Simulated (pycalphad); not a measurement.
# Effect of Zn content in Al-Cu-Zn

CALPHAD calculation (pycalphad, COST 507 light-alloy database (1999)), 1 atm. The data set is of 1999 and partly superseded. The system is extrapolated from its subsystems; higher-order compounds may be missing. Phase fractions are per mole of atoms.

| alloy | liquidus (°C) | first solid | solidus (°C) | phases at 267 °C |
|---|---|---|---|---|
| Al-3.35Cu-1.82Zn (at.%) | 633 | fcc | 530 | fcc 0.90, ALCU_THETA 0.10 |
| Al-3.35Cu-5.45Zn (at.%) | 619 | fcc | 524 | fcc 0.89, ALCU_THETA 0.08, bcc 0.02 |
| Al-3.35Cu-7.27Zn (at.%) | 613 | fcc | 533 | fcc 0.88, bcc 0.07, ALCU_THETA 0.06 |
| Al-3.35Cu-10.91Zn (at.%) | 600 | fcc | 544 | fcc 0.84, bcc 0.15, ALCU_THETA 0.01 |
| Al-3.35Cu-14.54Zn (at.%) | 588 | fcc | 545 | fcc 0.81, bcc 0.19 |

Database names, with the compositions (at.%) that they take in these runs: ALCU_THETA: Al 67 Cu 32.
